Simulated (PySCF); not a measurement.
BrHfO, neutral, multiplicity 2. Atoms are numbered in the order given.

```xyz
3

Hf     0.1979     0.7070     0.0000
O     -1.3387     1.5380     0.0000
Br    -0.1012    -1.8060     0.0000
```
Charge 0, spin multiplicity 2.

Geometry optimised at B3LYP-D3(BJ)/def2-TZVP. The multiplicity is an assumed one; other spin states were not compared. The def2 effective core potentials stand for the cores of Hf; spin–orbit coupling is left out.

Computed with CAM-B3LYP/def2-TZVPD (PySCF).

Gas-phase values at a fixed geometry.

```json
{
 "total_energy": "-2697.56156 hartree",
 "point_group": "Cs",
 "α spin, highest occupied and lowest empty level": "-7.11 and -1.67 eV",
 "β spin, highest occupied and lowest empty level": "-9.66 and -2.59 eV",
 "dipole_moment": "4.62 D",
 "quadrupole, principal values (traceless, Buckingham form, about the centre of nuclear charge)": "-13.53, 5.67, 7.86 D·Å",
 "mean_static_polarisability": "91.4 bohr³ (13.55 Å³)",
 "polarisability_principal_values": "78.9, 95.7, 99.6 bohr³",
 "⟨S²⟩": "0.751 (pure state 0.75)"
}
```
